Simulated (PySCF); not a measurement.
Gas-phase reaction: 2 SiH2Cl2 → H3SiSiCl3 + HCl

Energies from PySCF, thermal terms from the rigid-rotor harmonic-oscillator model, ideal gas at 1 bar. † marks an energy on the PBE0/def2-TZVP geometry and frequencies; other levels use their own. MP2 freezes the core. 6-31G* has spherical d functions here. All species are closed-shell singlets. B3LYP is the form with VWN-RPA correlation. H3SiSiCl3: computed as isolated molecules; such fragments, hydroxides, amides, oligomers or adducts are transient or little studied in the gas. MP2 isn't extrapolated to the basis-set limit; its ΔH°(298 K) is 85.2 kJ in def2-SVP and 91.8 kJ in def2-TZVPP. The harmonic model lacks anharmonicity and excited electronic states, which grow with temperature; levels with a mode under 35 cm⁻¹ are left out. Internal rotation in H3SiSiCl3 is treated as a harmonic vibration of one conformer, which makes the entropy rough.

```
level               ΔE electronic, kJ  ΔH°(298 K), kJ  ΔS°(298 K), J/K  ΔG°(800 K), kJ
------------------  -----------------  --------------  ---------------  --------------
B3LYP/6-31G*                       96              92              -13              98
B3LYP/def2-TZVP†                   99              95              -11              99
MP2/def2-SVP†                      88              85              -11              89
MP2/def2-TZVPP†                    95              92              -11              96
PBE/def2-TZVP†                     80              76              -11              80
PBE0/def2-QZVP†                    86              83              -11              87
PBE0/def2-SVP†                     77              74              -11              78
PBE0/def2-TZVP                     87              84              -11              88
ωB97X-V/def2-TZVP†                 92              89              -11              92
```
ΔH° is lowest at PBE0/def2-SVP† and highest at B3LYP/def2-TZVP†. No reference value is set beside these.
